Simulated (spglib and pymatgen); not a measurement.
Space group Cmmm (No. 65); a = 3.898 Å, b = 27.483 Å, c = 3.886 Å, α = β = γ = 90.00°

```
atom  site  symmetry       x       y       z
----  ----  --------  ------  ------  ------
Ba      4j       m2m  0.5000  0.1356  0.5000
Dy      2c       mmm  0.0000  0.5000  0.5000
Cu      4i       m2m  0.0000  0.0612  0.0000
Cu      4i       m2m  0.0000  0.2126  0.0000
O       4i       m2m  0.0000  0.2815  0.0000
O       4i       m2m  0.0000  0.4481  0.0000
O       4j       m2m  0.5000  0.4480  0.5000
O       4i       m2m  0.0000  0.1453  0.0000
```

### Question
List all atoms of the conventional cell.

### Answer
30 atoms, in fractional coordinates:

```tsv
atom	x	y	z
Ba	0.0000	0.3644	0.5000
Ba	0.0000	0.6356	0.5000
Ba	0.5000	0.1356	0.5000
Ba	0.5000	0.8644	0.5000
Dy	0.0000	0.5000	0.5000
Dy	0.5000	0.0000	0.5000
Cu	0.0000	0.0612	0.0000
Cu	0.0000	0.9388	0.0000
Cu	0.5000	0.4388	0.0000
Cu	0.5000	0.5612	0.0000
Cu	0.0000	0.2126	0.0000
Cu	0.0000	0.7874	0.0000
Cu	0.5000	0.2874	0.0000
Cu	0.5000	0.7126	0.0000
O	0.0000	0.2815	0.0000
O	0.0000	0.7185	0.0000
O	0.5000	0.2185	0.0000
O	0.5000	0.7815	0.0000
O	0.0000	0.4481	0.0000
O	0.0000	0.5519	0.0000
O	0.5000	0.0519	0.0000
O	0.5000	0.9481	0.0000
O	0.0000	0.0520	0.5000
O	0.0000	0.9480	0.5000
O	0.5000	0.4480	0.5000
O	0.5000	0.5520	0.5000
O	0.0000	0.1453	0.0000
O	0.0000	0.8547	0.0000
O	0.5000	0.3547	0.0000
O	0.5000	0.6453	0.0000
```

Structure: Materials Project mp-6691, relaxed with DFT. Worked out with spglib and pymatgen to 0.01 Å.
